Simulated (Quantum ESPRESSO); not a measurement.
## How field gradients follow strain in Ca3AsCl3 (Pm-3m)

```
Ca3AsCl3
1.0
    5.75617     0.00000     0.00000
    0.00000     5.75617     0.00000
    0.00000     0.00000     5.75617
Ca As Cl
3 1 3
Direct
  0.50000   0.00000   0.00000
  0.00000   0.50000   0.00000
  0.00000   0.00000   0.50000
  0.00000   0.00000   0.00000
  0.50000   0.00000   0.50000
  0.00000   0.50000   0.50000
  0.50000   0.50000   0.00000
```
The cell comes from the Materials Project (a computed structure). It is Ca3AsCl3 in Pm-3m; whether this form has been observed was not checked. Stability against distortions was not tested.

Isotropic strain: all lattice vectors are scaled together, so the volume changes by about three times as much; fractional positions kept.

Method: field gradients by the PAW reconstruction of the field gradient on a scalar-relativistic PBE ground state (a modified build of Quantum ESPRESSO, JTH datasets), 25 Ha, k-mesh 4×4×4 through Γ. Values are those of the named site's first atom. Cores are frozen. Against all-electron runs on small test molecules, this scheme's |Vzz| missed by −8 % on As, −3 to −9 % on Cl. Ca had no test against all-electron runs.

```
lattice scale factor  Vzz Ca (a.u.)  Vzz Cl (a.u.)
--------------------  -------------  -------------
0.98                         -0.540         -0.556
1                            -0.515         -0.606
1.02                         -0.489         -0.650
```
